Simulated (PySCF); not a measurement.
disilanyl(trifluoro)silane (F3H5Si3), SMILES F[Si]([SiH2][SiH3])(F)F. Heavy atoms are numbered as in [SiH3:1][SiH2:2][Si:3]([F:4])([F:5])[F:6]. Hydrogens are named by the atom that carries them.

Geometry: PBE0-D3(BJ)/def2-SVP. The values are those of a single conformer.

The numbers are results of HF/def2-TZVP (PySCF), not measurements.

ESP charges are fitted to the potential on shells at 1.4 to 2.0 van der Waals radii. Atomic charges (e), one atom of each kind:

| atom | meta-Löwdin | Mulliken | ESP fit | IAO |
|---|---|---|---|---|
| Si1 (SiH3) | 0.38 | 0.12 | 0.31 | 0.49 |
| Si2 (SiH2) | 0.18 | 0.02 | -0.07 | 0.22 |
| Si3 | 1.62 | 1.16 | 0.95 | 1.73 |
| F4 | -0.55 | -0.40 | -0.32 | -0.58 |
| H on Si1 | -0.11 | -0.02 | -0.08 | -0.15 |
| H on Si2 | -0.10 | -0.02 | -0.01 | -0.13 |

Computed Mayer and Wiberg (Löwdin basis) orders of the bonds:
```json
[
 {"bond": "Si1–Si2", "Mayer": "0.96", "Wiberg": "1.13"},
 {"bond": "Si2–Si3", "Mayer": "0.98", "Wiberg": "1.05"},
 {"bond": "Si3–F4", "Mayer": "0.99", "Wiberg": "1.64"},
 {"bond": "Si3–F5", "Mayer": "1.00", "Wiberg": "1.64"},
 {"bond": "Si3–F6", "Mayer": "0.99", "Wiberg": "1.64"}
]
```
